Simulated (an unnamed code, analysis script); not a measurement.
**MnAu4: anisotropy, cost against accuracy**

Wanted: the easy axis, the anisotropy energy and the orbital moments of MnAu4, with the cost of each level.

Program: the unnamed code. Level of theory: PBE, PAW set soft_1. Results are calculated unless marked as measured.

This is a report of a sequence of runs, with most program output left out.

## 1. The starting structure

The structure is tetragonal, space group I4/m (No. 87). The conventional cell has a = 6.531 Å, b = 6.531 Å, c = 4.002 Å, α = 90.00°, β = 90.00°, γ = 90.00°. Mn has 12 Au at 2.86 to 2.93 Å nearest. Nearest to Au lie 9 Au at 2.85 to 2.98 Å and 3 Mn at 2.86 to 2.93 Å. Farther neighbours are not listed.

The cell comes from the Materials Project, a database of computed structures, and the real compound, where it exists, may take another one.

## 2. Collinear start 1: ferro +

The order that a run ends on hangs on its start, so several orders are typed, some in doubled cells, and the lowest is carried on.

Input file input.yaml:

```yaml
crystal:
  lattice:
    - [-3.2652766479, 3.2652766479, 2.0010586799]
    - [3.2652766479, -3.2652766479, 2.0010586799]
    - [3.2652766479, 3.2652766479, -2.0010586799]
  atoms:
    - { symbol: Mn, position: [0.0, 0.0, 0.0], spin: 3.5 }
    - { symbol: Au, position: [0.60154496, 0.79538826, 0.39693323] }
    - { symbol: Au, position: [0.79538826, 0.39845504, 0.1938433] }
    - { symbol: Au, position: [0.20461174, 0.60154496, 0.8061567] }
    - { symbol: Au, position: [0.39845504, 0.20461174, 0.60306677] }
magnetization:
  spin_polarized: true
kpoints:
  mp_grid: { grid: [8, 8, 8] }
hamiltonian:
  xc: pbe
  pseudopotentials: { kind: paw, paw: { folder: soft_1 } }
scf:
  occupations: { method: fermi_dirac, width: 0.05 }
  max_iter: 120
  convergence: { dr2_threshold: 1.0e-08 }
  lower_state_search: "off"
```

The run is started by

```sh
$ dft run input.yaml --threads 16 --pin off --max-ram 92160MiB --backend cuda --events-out ev --progress --plain --runs-dir out --max-vram 78GiB
```

Wall time 2.1 s (1 × NVIDIA GB200 with 16 threads of Arm Neoverse V2, shared host); peak memory 1.1 GiB; 4.4 s of CPU time.

It ends ferromagnetic, with 4.02 μB on the largest site.

## 3. Collinear start 2: antiferro q=(0,0,1/2) +-

A self-consistent run from these starting moments shows which magnetic state they lead to.

input.yaml, the sections that differ from step 2:

```yaml
crystal:
  lattice:
    - [-3.2652766479, 3.2652766479, 2.0010586799]
    - [3.2652766479, -3.2652766479, 2.0010586799]
    - [6.5305532958, 6.5305532958, -4.0021173598]
  atoms:
    - { symbol: Mn, position: [0.0, 0.0, 0.0], spin: 3.5 }
    - { symbol: Mn, position: [0.0, 0.0, 0.5], spin: -3.5 }
    - { symbol: Au, position: [0.60154496, 0.79538826, 0.198466615] }
    - { symbol: Au, position: [0.60154496, 0.79538826, 0.698466615] }
    - { symbol: Au, position: [0.79538826, 0.39845504, 0.09692165] }
    - { symbol: Au, position: [0.79538826, 0.39845504, 0.59692165] }
    - { symbol: Au, position: [0.20461174, 0.60154496, 0.40307835] }
    - { symbol: Au, position: [0.20461174, 0.60154496, 0.90307835] }
    - { symbol: Au, position: [0.39845504, 0.20461174, 0.301533385] }
    - { symbol: Au, position: [0.39845504, 0.20461174, 0.801533385] }
kpoints:
  mp_grid: { grid: [8, 8, 4] }
# magnetization, hamiltonian, scf: as in step 2
```

Elapsed: 4.7 s, on 1 × NVIDIA GB200 with 16 threads; peak memory 1.1 GiB.

It ends antiferromagnetic, with 4.05 μB on the largest site.

## 4. Collinear start 3: antiferro q=(1/2,1/2,1/2) +-

The density is converged from the given moments; the state reached depends on that start.

This run holds the same structure in another cell (a 5.033 → 10.065 Å, b 5.033 → 4.002 Å, c 10.065 → 6.531 Å, α 99.1 → 90.0°, β 99.1 → 49.5°, γ 133.1 → 66.6°).

input.yaml, the sections that differ from step 3:

```yaml
crystal:
  lattice:
    - [-6.5305532958, 6.5305532958, 4.0021173598]
    - [0.0, 0.0, 4.0021173598]
    - [0.0, 6.5305532958, 0.0]
  atoms:
    - { symbol: Mn, position: [0.0, 0.0, 0.0], spin: 3.5 }
    - { symbol: Mn, position: [0.5, 0.0, 0.0], spin: -3.5 }
    - { symbol: Au, position: [0.704611735, 0.79538826, 0.39693323] }
    - { symbol: Au, position: [0.204611735, 0.79538826, 0.39693323] }
    - { symbol: Au, position: [0.10154496, 0.39845504, 0.1938433] }
    - { symbol: Au, position: [0.60154496, 0.39845504, 0.1938433] }
    - { symbol: Au, position: [0.39845504, 0.60154496, 0.8061567] }
    - { symbol: Au, position: [0.89845504, 0.60154496, 0.8061567] }
    - { symbol: Au, position: [0.795388265, 0.20461174, 0.60306677] }
    - { symbol: Au, position: [0.295388265, 0.20461174, 0.60306677] }
kpoints:
  mp_grid: { grid: [4, 8, 8] }
# magnetization, hamiltonian, scf: as in step 3
```

The job ended after 3.2 s (1 × NVIDIA GB200 with 16 threads; peak memory 1.1 GiB).

It ends antiferromagnetic, with 4.07 μB on the largest site.

## 5. Collinear start 4: antiferro q=(0,1/2,0) +-

This run holds the same structure in another cell (a 10.065 → 5.033 Å, b 4.002 → 10.065 Å, c 6.531 → 5.033 Å, α 90.0 → 99.1°, β 49.5 → 99.1°, γ 66.6 → 133.1°).

input.yaml, the sections that differ from step 4:

```yaml
crystal:
  lattice:
    - [-3.2652766479, 3.2652766479, 2.0010586799]
    - [6.5305532958, -6.5305532958, 4.0021173598]
    - [3.2652766479, 3.2652766479, -2.0010586799]
  atoms:
    - { symbol: Mn, position: [0.0, 0.0, 0.0], spin: 3.5 }
    - { symbol: Mn, position: [0.0, 0.5, 0.0], spin: -3.5 }
    - { symbol: Au, position: [0.60154496, 0.39769413, 0.39693323] }
    - { symbol: Au, position: [0.60154496, 0.89769413, 0.39693323] }
    - { symbol: Au, position: [0.79538826, 0.19922752, 0.1938433] }
    - { symbol: Au, position: [0.79538826, 0.69922752, 0.1938433] }
    - { symbol: Au, position: [0.20461174, 0.30077248, 0.8061567] }
    - { symbol: Au, position: [0.20461174, 0.80077248, 0.8061567] }
    - { symbol: Au, position: [0.39845504, 0.10230587, 0.60306677] }
    - { symbol: Au, position: [0.39845504, 0.60230587, 0.60306677] }
kpoints:
  mp_grid: { grid: [8, 4, 8] }
# magnetization, hamiltonian, scf: as in step 4
```

The job ended after 7.3 s (1 × NVIDIA GB200 with 16 threads; peak memory 1.2 GiB).

It ends antiferromagnetic, with 4.06 μB on the largest site.

## 6. Which start is lowest

```
                 typed order  atoms        final state  energy (meV/atom)  largest moment (μB)
                     ferro +      5      ferromagnetic               0.00                 4.02
    antiferro q=(0,0,1/2) +-     10  antiferromagnetic              16.73                 4.05
antiferro q=(1/2,1/2,1/2) +-     10  antiferromagnetic              19.64                 4.07
    antiferro q=(0,1/2,0) +-     10  antiferromagnetic              17.27                 4.06
```

The session goes on from the lowest state with moments found, typed ferro +.

Spin moment in the atom's sphere by atom:

```
atom  spin moment in the atom's sphere (μB)
 Mn1                                   4.02
 Au2                                   0.03
 Au3                                   0.03
 Au4                                   0.03
 Au5                                   0.03
```

Tables count atoms from 1; parts of the log count from 0.

## 7. The same state on a denser mesh

Levels at the Fermi energy are partly filled, so moments and energy differences can hang on the k-mesh, and the state is solved again on a denser one.

input.yaml, the sections that differ from step 5:

```yaml
crystal:
  lattice:
    - [-3.2652766479, 3.2652766479, 2.0010586799]
    - [3.2652766479, -3.2652766479, 2.0010586799]
    - [3.2652766479, 3.2652766479, -2.0010586799]
  atoms:
    - { symbol: Mn, position: [0.0, 0.0, 0.0], spin: 4.02 }
    - { symbol: Au, position: [0.60154496, 0.79538826, 0.39693323] }
    - { symbol: Au, position: [0.79538826, 0.39845504, 0.1938433] }
    - { symbol: Au, position: [0.20461174, 0.60154496, 0.8061567] }
    - { symbol: Au, position: [0.39845504, 0.20461174, 0.60306677] }
kpoints:
  mp_grid: { grid: [11, 11, 11] }
basis:
  ecutwfc: 420.0
checkpoint:
  read: start
  write: ck
  compress: false
  write_wavefunctions: false
  write_every: 100000
# magnetization, hamiltonian, scf: as in step 5
```

Elapsed: 2.1 s, on 1 × NVIDIA GB200 with 16 threads; peak memory 1.1 GiB.

Spin moment in the atom's sphere by atom:

```
atom  spin moment in the atom's sphere (μB)
 Mn1                                   4.01
 Au2                                   0.03
 Au3                                   0.03
 Au4                                   0.03
 Au5                                   0.03
```

The run ends ferromagnetic, with a net moment of 4.13 μB a cell.

## 8. Moments along [001], mesh 8×8×8

Spin–orbit coupling ties the moments to the lattice. One self-consistent run is made for each direction, alike in all else, and the energies are subtracted.

Input file input.yaml:

```yaml
crystal:
  lattice:
    - [-3.2652766479, 3.2652766479, 2.0010586799]
    - [3.2652766479, -3.2652766479, 2.0010586799]
    - [3.2652766479, 3.2652766479, -2.0010586799]
  atoms:
    - { symbol: Mn, position: [0.0, 0.0, 0.0], spin: 4.01, spin_axis: [0.0, 0.0, -1.0] }
    - { symbol: Au, position: [0.60154496, 0.79538826, 0.39693323] }
    - { symbol: Au, position: [0.79538826, 0.39845504, 0.1938433] }
    - { symbol: Au, position: [0.20461174, 0.60154496, 0.8061567] }
    - { symbol: Au, position: [0.39845504, 0.20461174, 0.60306677] }
kpoints:
  mp_grid: { grid: [8, 8, 8] }
hamiltonian:
  xc: pbe
  pseudopotentials: { kind: paw_fr, paw: { folder: soft_1 } }
scf:
  occupations: { method: fermi_dirac, width: 0.05 }
  max_iter: 120
  convergence: { dr2_threshold: 1.0e-08 }
  lower_state_search: "off"
basis:
  ecutwfc: 420.0
magnetization:
  noncollinear: true
  spin_orbit: true
output:
  hubbard: { sites: [{ species: Au, l: d }, { species: Mn, l: d }] }
```

It took 4.5 s on 1 × NVIDIA GB200 with 16 threads; peak memory 1.7 GiB.

It ends ferromagnetic, with 4.00 μB on the largest site. The orbital moment of Mn no. 1 has a size of 0.0043 μB.

Orbital moment of the d or f shell by atom:

```
atom  x (μB)  y (μB)   z (μB)    size
 Mn1  0.0000  0.0000   0.0043  0.0043
 Au2  0.0000  0.0000  -0.0101  0.0101
 Au3  0.0000  0.0000  -0.0101  0.0101
 Au4  0.0000  0.0000  -0.0101  0.0101
 Au5  0.0000  0.0000  -0.0101  0.0101
```

## 9. Moments along [100], mesh 8×8×8

input.yaml: that of step 8 with these lines changed.

```diff
@@ -6,3 +6,3 @@
   atoms:
-    - { symbol: Mn, position: [0.0, 0.0, 0.0], spin: 4.01, spin_axis: [0.0, 0.0, -1.0] }
+    - { symbol: Mn, position: [0.0, 0.0, 0.0], spin: 4.01, spin_axis: [1.0, 0.0, 0.0] }
     - { symbol: Au, position: [0.60154496, 0.79538826, 0.39693323] }
```

Run time: 7.1 s. Hardware: 1 × NVIDIA GB200 with 16 threads; peak memory 2 GiB.

It ends ferromagnetic, with 4.00 μB on the largest site, -0.0993 meV from the first direction. The orbital moment of Mn no. 1 has a size of 0.0054 μB.

## 10. Moments along [110], mesh 8×8×8

input.yaml: that of step 9 with these lines changed.

```diff
@@ -6,3 +6,3 @@
   atoms:
-    - { symbol: Mn, position: [0.0, 0.0, 0.0], spin: 4.01, spin_axis: [1.0, 0.0, 0.0] }
+    - { symbol: Mn, position: [0.0, 0.0, 0.0], spin: 4.01, spin_axis: [0.707107, -0.707107, 0.0] }
     - { symbol: Au, position: [0.60154496, 0.79538826, 0.39693323] }
```

The job ended after 6.9 s (1 × NVIDIA GB200 with 16 threads; peak memory 2.1 GiB).

It ends ferromagnetic, with 4.00 μB on the largest site, -0.0967 meV from the first direction. The orbital moment of Mn no. 1 has a size of 0.0054 μB.

## 11. Moments along [001], mesh 11×11×11

The anisotropy is a small difference of large sums over k, so the mesh is changed to 11×11×11.

input.yaml: that of step 10 with these lines changed.

```diff
@@ -6,3 +6,3 @@
   atoms:
-    - { symbol: Mn, position: [0.0, 0.0, 0.0], spin: 4.01, spin_axis: [0.707107, -0.707107, 0.0] }
+    - { symbol: Mn, position: [0.0, 0.0, 0.0], spin: 4.01, spin_axis: [0.0, 0.0, -1.0] }
     - { symbol: Au, position: [0.60154496, 0.79538826, 0.39693323] }
@@ -12,3 +12,3 @@
 kpoints:
-  mp_grid: { grid: [8, 8, 8] }
+  mp_grid: { grid: [11, 11, 11] }
 hamiltonian:
```

The job ended after 8.5 s (1 × NVIDIA GB200 with 16 threads; peak memory 2.3 GiB; 87 s of CPU time).

It ends ferromagnetic, with 4.00 μB on the largest site. The orbital moment of Mn no. 1 has a size of 0.0052 μB.

## 12. Moments along [001], mesh 15×15×15

The anisotropy is a small difference of large sums over k, so the mesh is changed to 15×15×15.

input.yaml: that of step 11 with these lines changed.

```diff
@@ -12,3 +12,3 @@
 kpoints:
-  mp_grid: { grid: [11, 11, 11] }
+  mp_grid: { grid: [15, 15, 15] }
 hamiltonian:
```

Elapsed: 19 s, on 1 × NVIDIA GB200 with 16 threads; peak memory 3.9 GiB; 3.8 min of CPU time.

It ends ferromagnetic, with 3.99 μB on the largest site. The orbital moment of Mn no. 1 has a size of 0.0063 μB.

The spin–orbit runs not shown (7) differ from those above in the direction alone.

## 13. Levels side by side

Directions (Cartesian, up to a sign that does not matter): [001] = (0, 0, -1); [100] = (1, 0, 0); [110] = (0.707, -0.707, 0); 45 degrees from [001] = (0.707, 0, -0.707).

Energies by direction:

```
         method           basis      mesh  smearing (eV)  E [001] (meV/cell)  E [100] (meV/cell)  E [110] (meV/cell)  E 45 degrees from [001] (meV/cell)  cost of the runs that converged (minutes on one GPU)
self-consistent  PAW set soft_1     8x8x8           0.05                   0             -0.0993             -0.0967                             -0.0524                                                0.4912
self-consistent  PAW set soft_1  11x11x11           0.05                   0             -0.0243             -0.0254                             -0.0107                                                 1.079
self-consistent  PAW set soft_1  15x15x15           0.05                   0              0.0736              0.0748                              0.0345                                                 2.627
```

Atoms are numbered from 1 in the order of the input (the log counts from 0); those that repeat these sizes, with either sign, are left out. Spin and orbital moments of the d and f shells:

```
         method           basis      mesh              direction      atom  shell spin along it (μB)  orbital moment along it (μB)
self-consistent  PAW set soft_1     8x8x8                  [001]  Mn no. 1                     4.115                       -0.0043
self-consistent  PAW set soft_1     8x8x8                  [001]  Au no. 2                     0.047                        0.0101
self-consistent  PAW set soft_1     8x8x8                  [100]  Mn no. 1                     4.115                       -0.0051
self-consistent  PAW set soft_1     8x8x8                  [100]  Au no. 2                     0.047                        0.0101
self-consistent  PAW set soft_1     8x8x8                  [100]  Au no. 3                    0.0468                        0.0094
self-consistent  PAW set soft_1     8x8x8                  [110]  Mn no. 1                     4.115                       -0.0051
self-consistent  PAW set soft_1     8x8x8                  [110]  Au no. 2                    0.0471                        0.0117
self-consistent  PAW set soft_1     8x8x8                  [110]  Au no. 3                    0.0468                        0.0078
self-consistent  PAW set soft_1     8x8x8  45 degrees from [001]  Mn no. 1                     4.115                       -0.0047
self-consistent  PAW set soft_1     8x8x8  45 degrees from [001]  Au no. 2                     0.047                        0.0101
self-consistent  PAW set soft_1  11x11x11                  [001]  Mn no. 1                     4.112                       -0.0052
self-consistent  PAW set soft_1  11x11x11                  [001]  Au no. 2                    0.0465                        0.0097
self-consistent  PAW set soft_1  11x11x11                  [100]  Mn no. 1                     4.112                       -0.0054
self-consistent  PAW set soft_1  11x11x11                  [100]  Au no. 2                    0.0466                        0.0098
self-consistent  PAW set soft_1  11x11x11                  [100]  Au no. 3                    0.0464                        0.0093
self-consistent  PAW set soft_1  11x11x11                  [110]  Mn no. 1                     4.112                       -0.0053
self-consistent  PAW set soft_1  11x11x11                  [110]  Au no. 2                    0.0466                        0.0116
self-consistent  PAW set soft_1  11x11x11                  [110]  Au no. 3                    0.0463                        0.0076
self-consistent  PAW set soft_1  11x11x11  45 degrees from [001]  Mn no. 1                     4.112                       -0.0053
self-consistent  PAW set soft_1  11x11x11  45 degrees from [001]  Au no. 2                    0.0465                        0.0098
self-consistent  PAW set soft_1  11x11x11  45 degrees from [001]  Au no. 3                    0.0465                        0.0095
self-consistent  PAW set soft_1  15x15x15                  [001]  Mn no. 1                     4.108                       -0.0063
self-consistent  PAW set soft_1  15x15x15                  [001]  Au no. 2                     0.046                        0.0093
self-consistent  PAW set soft_1  15x15x15                  [100]  Mn no. 1                     4.109                       -0.0063
self-consistent  PAW set soft_1  15x15x15                  [100]  Au no. 2                    0.0461                        0.0098
self-consistent  PAW set soft_1  15x15x15                  [100]  Au no. 3                    0.0459                        0.0091
self-consistent  PAW set soft_1  15x15x15                  [110]  Mn no. 1                     4.109                       -0.0062
self-consistent  PAW set soft_1  15x15x15                  [110]  Au no. 2                    0.0461                        0.0114
self-consistent  PAW set soft_1  15x15x15                  [110]  Au no. 3                    0.0458                        0.0075
self-consistent  PAW set soft_1  15x15x15  45 degrees from [001]  Mn no. 1                     4.109                       -0.0063
self-consistent  PAW set soft_1  15x15x15  45 degrees from [001]  Au no. 2                    0.0461                        0.0095
```

## 14. What came out

* easy direction among those tried, spin–orbit part: not resolved
* hardest less easiest direction, mesh 15x15x15: 0.0748 meV a cell of 5 atoms
* orbital moment of Mn no. 1 along its axis, moments [001]: -0.0063 μB

In words: The easy direction is not settled; the finest level favours [001], by 0.0748 meV a cell against the hardest one tried, on the mesh 15x15x15. The levels disagree on the spin–orbit part's easy direction. E([100]) − E([001]) runs from -0.0993 to 0.0736 meV over the levels, while their cost spans 0.49 to 2.6 minutes on one GPU. On Mn no. 1 the orbital moment's part along the typed axis, for moments [001], is opposed to the spin, 0.15 % of it. Only a few collinear orders of small cells were compared at the start, and the real order can be another. Magnetic dipole terms are not in these energies. Point dipoles of the size of the site spins, for a spherical sample, add 0.019 meV for «[100]», 0.019 meV for «[110]» and 0.0093 meV for «45 degrees from [001]» against «[001]», which leaves the lowest direction as it is. Energies are free energies at a smearing of 0.05 eV, and with partly filled levels differences shift, at times strongly, as the smearing goes to zero. In doubt: the program's search for lower states was switched off, so a lower magnetic state than those reached may exist.

[Logs and program files are shortened in this print: banners, set-up blocks, solver, clock and traceback lines can be left out without a mark of their own.]

[Logs are printed without paths, hosts, clocks, repeated set-up lines and the standing remarks that a program may print on its own settings, such as how far it seeks lower states.]

[Hosts, paths, dates, database ids (printed as entryN), source tags and the programs' standing remarks are cut or masked in the printed files.]
